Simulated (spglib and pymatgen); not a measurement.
**TmP: a form to analyse**

TmP: cubic, a = 5.5757 Å, b = 5.5757 Å, c = 5.5757 Å, α = 90.00°, β = 90.00°, γ = 90.00°.

### Question
Compute d for (010) and (2 3 -1) and their interplanar angle.

### Answer
d(010) = 5.576 Å, d(2 3 -1) = 1.490 Å, angle between normals 36.7°; both lie in the zone [-1 0 -2].

### Question
Give the spacings of the planes (013) and (2 -1 2) and the angle between them.

### Answer
d(013) = 1.763 Å, d(2 -1 2) = 1.859 Å, angle between normals 58.2°; both lie in the zone [5 6 -2].

### Question
Give the spacings of the planes (1 3 -2) and (-1 0 3) and the angle between them.

### Answer
d(1 3 -2) = 1.490 Å, d(-1 0 3) = 1.763 Å, angle between normals 126.3°; both lie in the zone [9 -1 3].

Structure: Materials Project mp-7171, relaxed with DFT. Analysis: spglib and pymatgen, 0.01 Å.
